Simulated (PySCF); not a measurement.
Gas-phase reaction: 2 BH₂ + N → H₂BNH₂ + B

Method: PySCF energies plus ideal-gas RRHO corrections (1 bar). S°(298 K) at PBE0/def2-TZVP differs from the NASA 1993 table for BH₂ (+14 J/mol/K); whether the harmonic model or the table's entry is off was not settled. † marks an energy on the PBE0/def2-TZVP geometry and frequencies; other levels use their own. CCSD(T) freezes the core. 6-31G* has spherical d functions here. Open shells (unrestricted): BH₂ (multiplicity 2), N (multiplicity 4), B (multiplicity 2, electronic degeneracy 6); the rest are closed-shell singlets. Spin-orbit splitting is ignored; it lowers the true energy and changes the entropy of B. H₂BNH₂: computed as isolated molecules; such fragments, hydroxides, amides, oligomers or adducts are transient or little studied in the gas. CCSD(T) isn't extrapolated to the basis-set limit; its ΔH°(298 K) is -577.9 kJ in def2-SVP and -605.7 kJ in def2-TZVPP. The harmonic model lacks anharmonicity and excited electronic states, which grow with temperature; levels with a mode under 35 cm⁻¹ are left out.

ΔH° and ΔS° at 298 K: BLYP/def2-TZVP† -627 kJ, -160 J/K; CCSD(T)/def2-SVP† -578 kJ, -160 J/K; HF/6-31G* -288 kJ, -160 J/K; M06-2X/def2-TZVP† -611 kJ, -160 J/K; ωB97M-V/def2-TZVP† -639 kJ, -160 J/K.

Task: With the heat capacities included, give log10 K (1 bar) at 500, 800, 1000, 2000, 2500 K from BLYP/def2-TZVP†, CCSD(T)/def2-SVP†, HF/6-31G*, M06-2X/def2-TZVP†, ωB97M-V/def2-TZVP†.

Result: 
```
T (K)  BLYP/def2-TZVP†  CCSD(T)/def2-SVP†  HF/6-31G*  M06-2X/def2-TZVP†  ωB97M-V/def2-TZVP†
-----  ---------------  -----------------  ---------  -----------------  ------------------
500               57.1               51.9       21.6               55.4                58.3
800               32.4               29.1       10.2               31.3                33.1
1000              24.1               21.5        6.4               23.3                24.7
2000               7.7                6.4       -1.2                7.3                 8.0
2500               4.5                3.4       -2.7                4.1                 4.7
```
